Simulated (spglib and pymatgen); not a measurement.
## Tl3Sb in Pm-3m

Space group Pm-3m (No. 221); a = b = c = 4.944 Å, α = β = γ = 90.00°

| atom | site | symmetry | x | y | z |
|---|---|---|---|---|---|
| Tl | 3c | 4/mm.m | 0.0000 | 0.5000 | 0.5000 |
| Sb | 1a | m-3m | 0.0000 | 0.0000 | 0.0000 |

Question: Expand the sites to the full conventional cell.

Answer: 4 atoms, in fractional coordinates:

| atom | x | y | z |
|---|---|---|---|
| Tl | 0.0000 | 0.5000 | 0.5000 |
| Tl | 0.5000 | 0.0000 | 0.5000 |
| Tl | 0.5000 | 0.5000 | 0.0000 |
| Sb | 0.0000 | 0.0000 | 0.0000 |

The structure is the DFT-relaxed one (GGA, GGA+U or r2SCAN) of Materials Project entry mp-1187486. (spglib and pymatgen; tolerance 0.01 Å.)
